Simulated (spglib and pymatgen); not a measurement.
```cif
data_P8Pd4Rb8
_chemical_formula_sum 'Rb8 P8 Pd4'
_space_group_name_H-M_alt 'Cmcm'
_space_group_IT_number 63
_space_group_name_Hall '-C 2c 2'
_cell_length_a 6.60085
_cell_length_b 14.55728
_cell_length_c 6.03958
_cell_angle_alpha 90.000
_cell_angle_beta 90.000
_cell_angle_gamma 90.000
loop_
_atom_site_label
_atom_site_type_symbol
_atom_site_symmetry_multiplicity
_atom_site_Wyckoff_symbol
_atom_site_fract_x
_atom_site_fract_y
_atom_site_fract_z
_atom_site_occupancy
Rb1 Rb 4 c 0.00000 0.21240 0.75000 1
Rb2 Rb 4 c 0.00000 0.42044 0.25000 1
P1 P 8 g 0.16351 0.10561 0.25000 1
Pd1 Pd 4 a 0.00000 0.00000 0.00000 1
```

Question: List the strongest reflections for neutron radiation (λ = 1.5401 Å).

Answer: Simulated powder pattern, neutron, λ = 1.5401 Å (kinematic, ideal powder, no thermal factors, coherent scattering alone; the 30 strongest lines at most, above 1 %, up to 2θ = 90°):

```csv
2θ (°),d (Å),I/Imax (%),hkl
12.15,7.279,14,(020)
14.72,6.012,17,(110)
26.99,3.300,20,(200)
27.14,3.282,100,(131)
29.55,3.020,24,(002)
33.26,2.691,44,(221)
33.61,2.664,19,(150)
37.59,2.390,32,(132)
38.70,2.324,16,(042)
40.00,2.251,20,(061)
42.38,2.130,13,(222)
48.05,1.891,26,(062)
50.96,1.790,32,(133)
51.73,1.765,36,(312)
52.04,1.755,41,(350)
54.82,1.673,18,(223)
58.70,1.571,15,(190)
59.36,1.555,18,(421)
59.97,1.541,21,(281)
60.98,1.518,22,(352)
61.33,1.510,18,(004)
66.24,1.409,17,(282)
75.55,1.257,13,(423)
76.09,1.249,15,(283)
76.31,1.246,16,(531)
79.99,1.198,16,(481)
83.71,1.154,16,(135)
84.55,1.145,43,(354)
85.63,1.133,14,(482)
87.40,1.115,21,(3 11 1)+(570)
```

Structure: Materials Project mp-1205714, relaxed with DFT. Analysis: spglib and pymatgen, 0.01 Å.
